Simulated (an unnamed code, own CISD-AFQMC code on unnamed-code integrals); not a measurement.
CH2, SMILES `[CH2]` (excited singlet) (charge 0, multiplicity 1). This singlet is an excited state, 0.39 eV above the relaxed triplet at the level composite: frozen-core CCSD(T) with HF/cc-pV5Z and the correlation energy extrapolated as X^-3 from cc-pVQZ and cc-pV5Z, plus full CI minus CCSD(T) in cc-pVDZ // PBE0-D3(BJ)/def2-TZVP (unnamed code).

Cartesian coordinates (Å):
```xyz
3

C     -0.0015     0.4688     0.0000
H      0.8628    -0.2317     0.0000
H     -0.8614    -0.2371     0.0000
```
Charge 0, multiplicity 1.

Frozen-core correlation energies in cc-pVDZ at a geometry from PBE0-D3(BJ)/def2-TZVP, on an HF energy of -38.88104 Ha (<S^2> = 0.00, restricted and unstable towards unrestricted orbitals). Wave-function levels are from the unnamed code, the walk from an own CISD-AFQMC code on the unnamed code integrals (time step 0.005/Ha, trial state from CCSD amplitudes, largest double 0.14).

```tsv
level	correlation energy (mHa)
MP2	-110.3
CCSD	-138.3
CCSD(T)	-141.2
full CI	-142.1
```

Question: What correlation energy does phaseless AFQMC give, and where does it lie among these levels?

Answer: -141.9 ± 0.1 mHa (one standard error). AFQMC minus each level: MP2 -31.6 mHa, CCSD -3.6 mHa, CCSD(T) -0.6 mHa, full CI +0.3 mHa.
